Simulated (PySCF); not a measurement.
Al2(mu-Cl)2(H)4 (Al2Cl2H4), SMILES [AlH2][Cl].[AlH2][Cl] (of the two monomers; the molecule is their bridged dimer), neutral, multiplicity 1.

Geometry optimised at PBE0-D3(BJ)/def2-SVP. The isomer is the one that the SMILES or the coordinates give; other isomers of the formula were not compared.

These are PBE0-D3(BJ)/def2-SVP run with PySCF values and carry that method's errors.

Frequencies are harmonic and unscaled.

Computed vibrational spectrum:
```csv
mode,ν (cm⁻¹),IR (km/mol),Raman (Å⁴/amu),depolarisation,moving atoms (share of kinetic energy)
1,39,0.0,0.0,–,"Al 41 %, Cl 40 %, H 19 %"
2,196,0.0,3.0,0.75,"Cl 53 %, Al 43 %"
3,263,0.0,0.0,–,"Al 57 %, Cl 43 %"
4,356,172.2,0.0,–,"Al 53 %, Cl 45 %"
5,362,28.2,0.0,–,"Al 46 %, Cl 44 %, H 9 %"
6,372,0.0,10.8,0.08,"Al 50 %, Cl 47 %"
7,435,0.0,25.7,0.75,H 96 %
8,439,0.0,0.0,–,H 100 %
9,464,0.0,12.0,0.75,"H 89 %, Al 11 %"
10,494,110.5,0.0,–,"H 84 %, Al 11 %"
11,621,0.0,40.5,0.75,H 94 %
12,714,558.3,0.0,–,"H 88 %, Al 12 %"
13,735,631.9,0.0,–,H 96 %
14,758,0.0,32.0,0.61,H 94 %
15,1975,186.1,0.0,–,H 99 %
16,1981,0.0,506.0,0.07,H 99 %
17,1996,0.0,108.4,0.75,H 94 %
18,1999,407.6,0.0,–,H 94 %
```
